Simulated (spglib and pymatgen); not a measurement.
Space group P2₁/c (No. 14); a = 8.1563 Å, b = 8.6862 Å, c = 7.9640 Å, α = γ = 90.00°, β = 110.48°

```
atom  site  symmetry       x       y       z
----  ----  --------  ------  ------  ------
Cs      4e         1  0.2939  0.3748  0.2937
H       4e         1  0.1104  0.7076  0.0384
Se      4e         1  0.7558  0.3724  0.2207
O       4e         1  0.0652  0.7879  0.1070
O       4e         1  0.8522  0.4276  0.0765
O       4e         1  0.3157  0.0205  0.1953
O       4e         1  0.6071  0.2364  0.1416
```

Primitive lattice vectors (Å):
```
 8.1563   0.0000   0.0000
 0.0000   8.6862   0.0000
-2.7870   0.0000   7.4604
```

Question: Compute the reciprocal basis b1, b2, b3 (a_i·b_j = 2π δ_ij).

Answer: rows in 1/Å:
```
0.7703  0.0000  0.2878
0.0000  0.7234  0.0000
0.0000  0.0000  0.8422
```

Zone volume 0.4693 Å⁻³.

Question: How many irreducible k-points remain of a Γ-centred 6×4×6 mesh, with time reversal?

Answer: 60 of 144.

Structure: Materials Project mp-24141, relaxed with DFT. Worked out with spglib and pymatgen to 0.01 Å.
